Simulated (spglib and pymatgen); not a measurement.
A powder of CsMnI3 is hexagonal.

Simulated powder pattern, Fe Kα, λ = 1.93735 Å (kinematic, ideal powder, no thermal factors, no anomalous dispersion; the 18 strongest lines at most, above 1 %, up to 2θ = 90°):

```csv
2θ (°),I/Imax (%)
15.53,8.4
27.07,2.0
31.36,14
32.16,22
35.36,100
35.90,1.2
45.54,25
53.78,2.1
55.82,23
59.43,23
65.43,1.8
65.90,18
67.29,4.4
67.83,16
74.79,5.9
76.11,2.4
85.96,8.8
```

**Question.** Assign Miller indices and find the cell.

**Answer.** Centring P, a = 8.278 Å, b = 8.278 Å, c = 6.994 Å, α = 90.00°, β = 90.00°, γ = 120.00°. Lines: 15.53° (1 0 -1 0), 27.07° (1 1 -2 0), 31.36° (2 0 -2 0), 32.16° (0002), 35.36° (2 0 -2 1), 35.90° (1 0 -1 2), 45.54° (2 0 -2 2), 53.78° (2 1 -3 2), 55.82° (2 2 -4 0), 59.43° (2 0 -2 3), 65.43° (4 0 -4 0), 65.90° (2 2 -4 2), 67.29° (0004), 67.83° (4 0 -4 1), 74.79° (4 0 -4 2), 76.11° (2 0 -2 4), 85.96° (4 0 -4 3). The structure behind the pattern has space group P6₃/mmc (No. 194); the lines alone need not fix it.

The structure is the DFT-relaxed one (GGA, GGA+U or r2SCAN) of Materials Project entry mp-540609. (spglib and pymatgen; tolerance 0.01 Å.)
